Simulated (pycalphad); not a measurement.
CALPHAD calculation (pycalphad, COST 507 light-alloy database (1999)), 1 atm. The database dates from 1999; later assessments differ in places, in temperatures and in the compounds included. Amounts are mole fractions of atoms. Kinetics are ignored, which matters at the lower temperatures.

Problem. Give the equilibrium state of Mg-0.26Al-3.72Mn (at.%) at 217 °C.

Solution. HCP_A3, fraction 0.960, with <0.01 Al, 0.01 Mn at.%; CBCC_A12, fraction 0.040, with 6.6 Al, 93.4 Mn at.%.

Problem. Give the equilibrium state of Mg-0.26Al-3.72Mn (at.%) at 457 °C.

Solution. HCP_A3, fraction 0.962, with <0.01 Al, 0.24 Mn at.%; CBCC_A12, fraction 0.025, with 5.9 Al, 94.1 Mn at.%; CUB_A13, fraction 0.012, with 9.2 Al, 90.8 Mn at.%.

HCP_A3 is hcp; CBCC_A12 is α-Mn; CUB_A13 is β-Mn.
